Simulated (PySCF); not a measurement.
Gas-phase reaction: 3 B₂O₂ + (HBO₂)₃ → 3 B₂O₃ + B₃O₃H₃

Energies from PySCF (xtb for GFN2), thermal terms from the rigid-rotor harmonic-oscillator model, ideal gas at 1 bar. Table values come from the NASA 1993 polynomials. After a fit of one offset per element over all species, the range-separated, M06-2X, PBE0/def2-QZVP and CCSD(T)/def2-TZVPP enthalpies, where run, lie to one side of the table for B₃O₃H₃ (+31 kJ/mol): a fault of the table's entry, another state or a shared error of the levels is possible; this was not checked at source. S°(298 K) at PBE0/def2-TZVP differs from the NASA 1993 table for (HBO₂)₃ (+10 J/mol/K); whether the harmonic model or the table's entry is off was not settled. † marks an energy on the PBE0/def2-TZVP geometry and frequencies; other levels use their own. 6-31G* has spherical d functions here. All species are closed-shell singlets. B3LYP is the form with VWN-RPA correlation. The harmonic model lacks anharmonicity and excited electronic states, which grow with temperature; levels with a mode under 35 cm⁻¹ are left out. Internal rotation in (HBO₂)₃ is treated as a harmonic vibration of one conformer, which makes the entropy rough. Soft modes under 120 cm⁻¹ make the harmonic entropy rough for B₂O₃. The table's entry may be an old estimate for B₂O₂, (HBO₂)₃, B₂O₃, B₃O₃H₃ (not checked at source). Warning, point group unlike the PBE0 one: B₂O₃ (GFN2-xTB).

ΔH° and ΔS° at 298 K: table -86 kJ, 68 J/K; B3LYP/6-31G* -128 kJ, 48 J/K; GFN2-xTB -441 kJ, 32 J/K; HF/6-31G* -181 kJ, 46 J/K; HF/def2-TZVP† -155 kJ, 42 J/K.

With the heat capacities included, give log10 K at 500, 600, 1000, 1600, 1800 K for each.


```tsv
T (K)	table	B3LYP/6-31G*	GFN2-xTB	HF/6-31G*	HF/def2-TZVP†
500	12.3	15.8	47.7	21.2	18.3
600	10.7	13.4	40.0	17.9	15.5
1000	7.4	8.7	24.5	11.2	9.7
1600	5.3	5.8	15.8	7.4	6.4
1800	4.9	5.3	14.2	6.6	5.8
```
Ten kJ in ΔG° is worth 1.04 decades in K at 500 K and 0.29 at 1800 K. Holding ΔH° and ΔS° at their 298 K values would give 6.0 (table), 6.2 (B3LYP/6-31G*), 14.4 (GFN2-xTB) at 1800 K.
